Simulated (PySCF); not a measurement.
Gas-phase reaction: 2 InCl₃ + 2 BrF ⇌ 2 InBr + F₂ + 6 Cl

Method: PySCF energies (xtb for GFN2) plus ideal-gas RRHO corrections (1 bar). † marks an energy on the PBE0/def2-TZVP geometry and frequencies; other levels use their own. CCSD(T) freezes the core. Open shells (unrestricted): Cl (multiplicity 2, electronic degeneracy 6); the rest are closed-shell singlets. GFN2 has no spin-polarisation term. Spin-orbit splitting is ignored; it lowers the true energy and changes the entropy of Cl. B3LYP is the form with VWN-RPA correlation. In: scalar-relativistic def2 core potential, no spin-orbit coupling. Br: all electrons, no relativistic terms. CCSD(T) isn't extrapolated to the basis-set limit; its ΔH°(298 K) is 1336.8 kJ in def2-SVP and 1457.6 kJ in def2-TZVPP. The harmonic model lacks anharmonicity and excited electronic states, which grow with temperature; levels with a mode under 35 cm⁻¹ are left out. Soft modes under 120 cm⁻¹ make the harmonic entropy rough for InCl₃.

ΔH° and ΔS° at 298 K: B3LYP/def2-TZVP† 1409 kJ, 592 J/K; CCSD(T)/def2-SVP† 1337 kJ, 592 J/K; GFN2-xTB 1420 kJ, 572 J/K; HF/def2-TZVP† 1089 kJ, 592 J/K; PBE/def2-TZVP† 1529 kJ, 592 J/K; PBE0/def2-QZVP† 1522 kJ, 592 J/K.

Task: With the heat capacities included, give log10 K (1 bar) at 500, 600, 1600, 1800, 2500 K from B3LYP/def2-TZVP†, CCSD(T)/def2-SVP†, GFN2-xTB, HF/def2-TZVP†, PBE/def2-TZVP†, PBE0/def2-QZVP†.

Result: 
```csv
T (K),B3LYP/def2-TZVP†,CCSD(T)/def2-SVP†,GFN2-xTB,HF/def2-TZVP†,PBE/def2-TZVP†,PBE0/def2-QZVP†
500,-116.3,-108.7,-118.5,-82.8,-128.8,-128.0
600,-91.7,-85.4,-93.8,-63.9,-102.2,-101.5
1600,-15.0,-12.7,-16.6,-4.6,-19.0,-18.7
1800,-9.9,-7.8,-11.4,-0.7,-13.4,-13.2
2500,1.5,3.0,0.1,8.2,-1.0,-0.9
```
